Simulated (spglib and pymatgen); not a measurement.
Space group F-43m (No. 216); a = 7.646 Å, b = 7.646 Å, c = 7.646 Å, α = 90.00°, β = 90.00°, γ = 90.00°

```json
[
 {"atom": "Ho", "site": "4d", "symmetry": "-43m", "x": "0.7500", "y": "0.7500", "z": "0.7500"},
 {"atom": "In", "site": "4a", "symmetry": "-43m", "x": "0.0000", "y": "0.0000", "z": "0.0000"},
 {"atom": "Pt", "site": "16e", "symmetry": ".3m", "x": "0.3747", "y": "0.3747", "z": "0.3747"}
]
```

All In atoms are moved by 0.15 Å along [010], the rest is kept.

Question: What space group results, and how do the sites split?

Answer: Orthorhombic, point group mm2 (order 4, from 24), Pearson symbol oI12. Sites in one of the equivalent settings:

Space group Imm2 (No. 44); a = b = 5.407 Å, c = 7.646 Å, α = β = γ = 90.00°

| atom | site | symmetry | x | y | z |
|---|---|---|---|---|---|
| Ho | 2b | mm2 | 0.5000 | 0.0000 | 0.2500 |
| In | 2a | mm2 | 0.0000 | 0.0000 | 0.0196 |
| Pt | 4c | .m. | 0.2494 | 0.5000 | 0.1253 |
| Pt | 4d | m.. | 0.0000 | 0.2506 | 0.3747 |

Structure: Materials Project mp-1025022, relaxed with DFT. By spglib and pymatgen, symprec 0.01 Å.
